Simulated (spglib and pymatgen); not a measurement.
Space group Fddd, origin choice 1 (No. 70); a = 6.059 Å, b = 9.441 Å, c = 10.750 Å, α = β = γ = 90.00°

| atom | site | symmetry | x | y | z |
|---|---|---|---|---|---|
| Sr | 8b | 222 | 0.5000 | 0.5000 | 0.5000 |
| B | 16f | .2. | 0.0000 | 0.1738 | 0.0000 |
| Ir | 16g | ..2 | 0.0000 | 0.0000 | 0.1309 |

### Question
Expand the sites to the full conventional cell.

### Answer
40 atoms, in fractional coordinates:

```csv
atom,x,y,z
Sr,0.0000,0.0000,0.5000
Sr,0.0000,0.5000,0.0000
Sr,0.2500,0.2500,0.7500
Sr,0.2500,0.7500,0.2500
Sr,0.5000,0.0000,0.0000
Sr,0.5000,0.5000,0.5000
Sr,0.7500,0.2500,0.2500
Sr,0.7500,0.7500,0.7500
B,0.0000,0.1738,0.0000
B,0.0000,0.3262,0.5000
B,0.0000,0.6738,0.5000
B,0.0000,0.8262,0.0000
B,0.2500,0.0762,0.2500
B,0.2500,0.4238,0.2500
B,0.2500,0.5762,0.7500
B,0.2500,0.9238,0.7500
B,0.5000,0.1738,0.5000
B,0.5000,0.3262,0.0000
B,0.5000,0.6738,0.0000
B,0.5000,0.8262,0.5000
B,0.7500,0.0762,0.7500
B,0.7500,0.4238,0.7500
B,0.7500,0.5762,0.2500
B,0.7500,0.9238,0.2500
Ir,0.0000,0.0000,0.1309
Ir,0.0000,0.0000,0.8691
Ir,0.0000,0.5000,0.3691
Ir,0.0000,0.5000,0.6309
Ir,0.2500,0.2500,0.1191
Ir,0.2500,0.2500,0.3809
Ir,0.2500,0.7500,0.6191
Ir,0.2500,0.7500,0.8809
Ir,0.5000,0.0000,0.3691
Ir,0.5000,0.0000,0.6309
Ir,0.5000,0.5000,0.1309
Ir,0.5000,0.5000,0.8691
Ir,0.7500,0.2500,0.6191
Ir,0.7500,0.2500,0.8809
Ir,0.7500,0.7500,0.1191
Ir,0.7500,0.7500,0.3809
```

The structure is the DFT-relaxed one (GGA, GGA+U or r2SCAN) of Materials Project entry mp-6939. (spglib and pymatgen; tolerance 0.01 Å.)
